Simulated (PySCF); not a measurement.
Gas-phase reaction: InH3 + 2 F2 ⇌ InF + 3 HF

Energies from PySCF (xtb for GFN2), thermal terms from the rigid-rotor harmonic-oscillator model, ideal gas at 1 bar. † marks an energy on the PBE0/def2-TZVP geometry and frequencies; other levels use their own. CCSD(T) freezes the core. All species are closed-shell singlets. In: scalar-relativistic def2 core potential, no spin-orbit coupling. InH3: computed as isolated molecules; such fragments, hydroxides, amides, oligomers or adducts are transient or little studied in the gas. CCSD(T) isn't extrapolated to the basis-set limit; its ΔH°(298 K) is -1148.7 kJ in def2-SVP and -1211.8 kJ in def2-TZVPP. The harmonic model lacks anharmonicity and excited electronic states, which grow with temperature; levels with a mode under 35 cm⁻¹ are left out.

ΔH° and ΔS° at 298 K: BLYP/def2-TZVP† -1162 kJ, 124 J/K; CCSD(T)/def2-SVP† -1149 kJ, 124 J/K; GFN2-xTB -1015 kJ, 125 J/K.

### Question
With the heat capacities included, give log10 K (1 bar) at 800, 1000, 1800, 2000, 2500 K from BLYP/def2-TZVP†, CCSD(T)/def2-SVP†, GFN2-xTB.

### Answer
```
T (K)  BLYP/def2-TZVP†  CCSD(T)/def2-SVP†  GFN2-xTB
-----  ---------------  -----------------  --------
800               82.5               81.6      72.8
1000              67.3               66.6      59.5
1800              40.1               39.7      35.6
2000              36.7               36.3      32.6
2500              30.5               30.2      27.1
```
